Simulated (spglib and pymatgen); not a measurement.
```cif
data_Br24K8Te4
_chemical_formula_sum 'K8 Te4 Br24'
_space_group_name_H-M_alt 'Fm-3m'
_space_group_IT_number 225
_space_group_name_Hall '-F 4 2 3'
_cell_length_a 10.93331
_cell_length_b 10.93331
_cell_length_c 10.93331
_cell_angle_alpha 90.000
_cell_angle_beta 90.000
_cell_angle_gamma 90.000
loop_
_atom_site_label
_atom_site_type_symbol
_atom_site_symmetry_multiplicity
_atom_site_Wyckoff_symbol
_atom_site_fract_x
_atom_site_fract_y
_atom_site_fract_z
_atom_site_occupancy
K1 K 8 c 0.25000 0.25000 0.25000 1
Te1 Te 4 a 0.00000 0.00000 0.00000 1
Br1 Br 24 e 0.00000 0.00000 0.24973 1
```

Task: What layers does a cut along (110) meet, and what is the surface unit cell?

Result: Surface mesh 7.731 Å × 10.933 Å, angle 90.0°, area 84.53 Å². The stacking repeats (up to a lateral shift) every 3.866 Å. Layers (atoms within 0.1 Å grouped), per mesh:

```csv
layer,height (Å),atoms,formal charge,gap to next (Å)
1,0.00,Br2 Te K2,+4,1.93
2,1.93,Br4,-4,1.93
```

With formal charges K +1, Te +4, Br -1: every repeat unit of whole layers carries a dipole, Tasker type III (polar); the ideal cut needs charge compensation.

Coordinates from mp-23505 of the Materials Project (computed, not measured). Worked out with spglib and pymatgen to 0.01 Å.
